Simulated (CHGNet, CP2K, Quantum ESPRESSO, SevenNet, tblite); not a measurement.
# Bulk modulus two ways: random rutile alloy of IrO2 and SiO2 (96 atoms), CP2K double zeta, PBE

The cell holds 96 atoms (16 Si, 64 O and 16 Ir). Recipe: rutile IrO2, 2 x 2 x 4 conventional cells, 16 of 32 Ir sites given to Si at random (x = 0.500), lattice by Vegard's rule (cell 4.338, 4.338, 2.909, 90, 90, 90); every coordinate displaced by a Gaussian of 0.07 Å. Then the atoms were relaxed with SevenNet 0 in the fixed cell.

Calculated with CP2K 2026.2: PBE; DZVP-MOLOPT-SR, GTH-PBE potentials, 600 Ry; k-points Γ. The cell is scaled evenly by ±3 % in volume, and SevenNet 0 relaxes the atoms at each volume before the single point.

```
volume (Å³/atom)  energy less the middle row's (meV/atom)  pressure (GPa)
          8.8536                                   50.460          21.005
          9.1274                                    0.000          11.024
          9.4012                                  -22.192           2.689
```

**Question.** Find the bulk modulus at the middle volume from the pressures and from the energies, and check the printed pressure against the slope of the energy (1 meV/Å³ = 0.16022 GPa).

Worked:

The step is h = 0.2738 Å³. From pressures: B = −V dP/dV = 9.1274 × (21.005 − (2.689)) / (2 × 0.2738) = 305 GPa.

From energies: B = V d²E/dV² = 9.1274 × (50.460 + (-22.192)) / 0.2738² = 3441 meV/Å³ = 551 GPa.

Slope: P = −dE/dV = −(-22.192 − (50.460)) / (2 × 0.2738) = 133 meV/Å³ = 21.25 GPa, against 11.02 GPa printed.

The modulus from energies lies 81 % over that from pressures.

A central difference over ±3 % overstates P by about B(1 + B′)(0.03)²/6, some 0.23 GPa for B′ = 4, which is small against the gap found. The atoms follow SevenNet 0, so this level's forces do work along the path, which enters the energies but not the printed pressures.

Limits: three points, a static cell at zero temperature, the cell shape held; the modulus is that at 11.0 GPa, not at zero pressure.

Measured cost of this study's runs, whether or not they are used above (SiIrO4, 96 atoms), on shared hosts:

| program | run | level | k-mesh | basis | hardware | runs | wall time |
| --- | --- | --- | --- | --- | --- | --- | --- |
| Quantum ESPRESSO's pw.x | SCF | PBE | 1×1×1 | – | 2 MPI ranks of Arm Neoverse V2 | 3 | 7.2 to 7.7 min each |

[Logs are printed without paths, hosts, clocks, repeated set-up lines and the standing remarks that a program may print on its own settings, such as how far it seeks lower states.]

[Hosts, paths, dates, database ids (printed as entryN), source tags and the programs' standing remarks are cut or masked in the printed files.]

[This study's Quantum ESPRESSO runs used version 7.5.]
